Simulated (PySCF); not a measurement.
Gas-phase reaction: GaH3 + Cl2 → GaHCl2 + H2

Method: PySCF energies plus ideal-gas RRHO corrections (1 bar). † marks an energy on the PBE0/def2-TZVP geometry and frequencies; other levels use their own. MP2 and CCSD(T) freeze the core. All species are closed-shell singlets. Ga: all electrons, no relativistic terms. GaH3, GaHCl2: computed as isolated molecules; such fragments, hydroxides, amides, oligomers or adducts are transient or little studied in the gas. MP2 isn't extrapolated to the basis-set limit; its ΔH°(298 K) is -447.3 kJ in def2-SVP and -430.4 kJ in def2-TZVPP. CCSD(T) isn't extrapolated to the basis-set limit; its ΔH°(298 K) is -425.6 kJ in def2-SVP and -409.8 kJ in def2-TZVPP. The harmonic model lacks anharmonicity and excited electronic states, which grow with temperature; levels with a mode under 35 cm⁻¹ are left out.

ΔH° and ΔS° at 298 K: CCSD(T)/def2-SVP† -426 kJ, -11 J/K; MP2/def2-SVP† -447 kJ, -11 J/K; MP2/def2-TZVPP† -430 kJ, -11 J/K; PBE0/def2-TZVP -397 kJ, -11 J/K; LDA/def2-TZVP† -385 kJ, -11 J/K.

**Question.** With the heat capacities included, give log10 K (1 bar) at 500, 1000, 1400, 1600, 2500 K from CCSD(T)/def2-SVP†, MP2/def2-SVP†, MP2/def2-TZVPP†, PBE0/def2-TZVP, LDA/def2-TZVP†.

**Answer.** 
| T (K) | CCSD(T)/def2-SVP† | MP2/def2-SVP† | MP2/def2-TZVPP† | PBE0/def2-TZVP | LDA/def2-TZVP† |
|---|---|---|---|---|---|
| 500 | 44.0 | 46.3 | 44.5 | 41.1 | 39.8 |
| 1000 | 22.0 | 23.1 | 22.2 | 20.5 | 19.9 |
| 1400 | 15.7 | 16.5 | 15.9 | 14.7 | 14.2 |
| 1600 | 13.8 | 14.5 | 13.9 | 12.8 | 12.4 |
| 2500 | 8.8 | 9.3 | 8.9 | 8.2 | 8.0 |
